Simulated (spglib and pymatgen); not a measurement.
Space group R-3, hexagonal axes (No. 148); a = 5.5837 Å, b = 5.5837 Å, c = 13.3859 Å, α = 90.00°, β = 90.00°, γ = 120.00°

```json
[
 {"atom": "La", "site": "6c", "symmetry": "3.", "x": "0.0000", "y": "0.0000", "z": "0.2491"},
 {"atom": "Mg", "site": "3b", "symmetry": "-3.", "x": "0.0000", "y": "0.0000", "z": "0.5000"},
 {"atom": "Mn", "site": "3a", "symmetry": "-3.", "x": "0.0000", "y": "0.0000", "z": "0.0000"},
 {"atom": "O", "site": "18f", "symmetry": "1", "x": "0.0926", "y": "0.3195", "z": "0.0817"}
]
```

### Question
Expand the sites to the full conventional cell.

### Answer
30 atoms, in fractional coordinates:

```csv
atom,x,y,z
La,0.0000,0.0000,0.2491
La,0.0000,0.0000,0.7509
La,0.3333,0.6667,0.4176
La,0.3333,0.6667,0.9158
La,0.6667,0.3333,0.0842
La,0.6667,0.3333,0.5824
Mg,0.0000,0.0000,0.5000
Mg,0.3333,0.6667,0.1667
Mg,0.6667,0.3333,0.8333
Mn,0.0000,0.0000,0.0000
Mn,0.3333,0.6667,0.6667
Mn,0.6667,0.3333,0.3333
O,0.0138,0.4398,0.7484
O,0.0926,0.3195,0.0817
O,0.1064,0.7593,0.5850
O,0.2269,0.9074,0.0817
O,0.2407,0.3472,0.5850
O,0.3195,0.2269,0.9183
O,0.3472,0.1064,0.4150
O,0.4259,0.9862,0.7484
O,0.4398,0.4259,0.2516
O,0.5602,0.5741,0.7484
O,0.5741,0.0138,0.2516
O,0.6528,0.8936,0.5850
O,0.6805,0.7731,0.0817
O,0.7593,0.6528,0.4150
O,0.7731,0.0926,0.9183
O,0.8936,0.2407,0.4150
O,0.9074,0.6805,0.9183
O,0.9862,0.5602,0.2516
```

The structure is the DFT-relaxed one (GGA, GGA+U or r2SCAN) of Materials Project entry mp-19406. (spglib and pymatgen; tolerance 0.01 Å.)
